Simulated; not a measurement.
## Converging the plane-wave cutoff: Si (R-3m, 2 atoms in the cell)

```xyz
2
Lattice="0.0000 2.7074 2.7074 2.7074 0.0000 2.7074 2.7074 2.7074 0.0000" Properties=species:S:1:pos:R:3 pbc="T T T"
Si     0.0289     0.0289     0.0289
Si     1.3537     1.3537     1.3537
```

Level of theory: PBEsol, default PAW files made with PBE (plane waves).

Base settings: basis.ecutwfc = 420 eV; kpoints.mp_grid.grid = 8 8 8; hamiltonian.xc = pbesol; hamiltonian.pseudopotentials = {kind: paw} (the program's default PAW files); scf.occupations.method = fermi_dirac; scf.occupations.width = 0.01 eV.

The second cell is the first with its lattice scaled by 0.98.

The mesh stays at the base's, so the ladder's end is converged at best in this setting alone.

The first pressure column holds the program's estimate of the finite-basis (Pulay) stress, which hides part of the cutoff error; the other is without it.

Only quantities that move along the ladder and can be compared are tabulated.

The count of work is k-points × plane waves × bands × iterations; it is no time. 

The starting cell has typed, rounded lattice constants, without a prior relaxation at this level. Its lattice was rescaled by up to half a per cent. One atom was moved a little off its site on purpose.

| basis.ecutwfc | free energy less the last step's (meV/atom) | energy of the compressed cell less the first (meV/atom) | pressure (GPa) | pressure without the Pulay estimate (GPa) | largest difference of a force vector from the last step's (eV/Å) | count of work / last |
|---|---|---|---|---|---|---|
| 145 eV | 336.06 | 50.44 | 3.60 | 1.23 | 0.016 | 0.058 |
| 170 eV | 260.78 | 46.46 | 3.14 | 0.40 | 0.007 | 0.063 |
| 190 eV | 196.43 | 46.24 | 3.43 | -0.05 | 0.002 | 0.090 |
| 210 eV | 130.73 | 45.13 | 2.74 | -0.33 | 0.018 | 0.098 |
| 230 eV | 87.14 | 38.71 | 1.79 | -0.33 | 0.022 | 0.11 |
| 250 eV | 60.06 | 33.28 | 1.26 | -0.19 | 0.015 | 0.12 |
| 295 eV | 23.92 | 32.18 | 1.18 | 0.29 | 0.002 | 0.16 |
| 335 eV | 8.07 | 31.76 | 1.15 | 0.71 | 0.002 | 0.19 |
| 380 eV | 1.78 | 31.51 | 1.12 | 0.98 | 0.000 | 0.22 |
| 420 eV | 0.39 | 31.48 | 1.11 | 1.08 | 0.000 | 0.26 |
| 460 eV | 0.19 | 31.47 | 1.11 | 1.11 | 0.000 | 0.31 |
| 505 eV | 0.18 | 31.47 | 1.11 | 1.11 | 0.000 | 0.33 |
| 565 eV | 0.11 | 31.46 | 1.11 | 1.11 | 0.000 | 0.43 |
| 630 eV | 0.03 | 31.46 | 1.11 | 1.11 | 0.000 | 0.49 |
| 735 eV | 0.02 | 31.45 | 1.11 | 1.11 | 0.000 | 0.63 |
| 840 eV | 0.01 | 31.45 | 1.11 | 1.11 | 0.000 | 0.74 |
| 1010 eV | 0.00 | 31.45 | 1.11 | 1.11 | 0.000 | 1.0 |

Coarsest basis.ecutwfc that holds the energy of the compressed cell less the first within 0.2 meV/atom of the last step, with all finer ones: 380 eV, at 0.22 of the last step's count of work; the step before is off by 0.30 meV/atom.

Coarsest basis.ecutwfc that holds the free energy within 0.5 meV/atom of the last step, with all finer ones: 420 eV, at 0.26 of the last step's count of work; the step before is off by 1.8 meV/atom.

Coarsest basis.ecutwfc that holds the forces within 0.01 eV/Å of the last step, with all finer ones: 295 eV, at 0.16 of the last step's count of work; the step before is off by 0.015 eV/Å.

The energy difference between the two cells stays within 1 meV/atom of the last step's from 295 eV on, the total only from 420 eV on: much of the error is common to both cells and cancels.

Two neighbours can agree and both be off: 170 eV and 190 eV differ by 0.22 meV/atom in the energy of the compressed cell less the first, yet lie about 15 meV/atom from the last step.

Keys are those of the program.
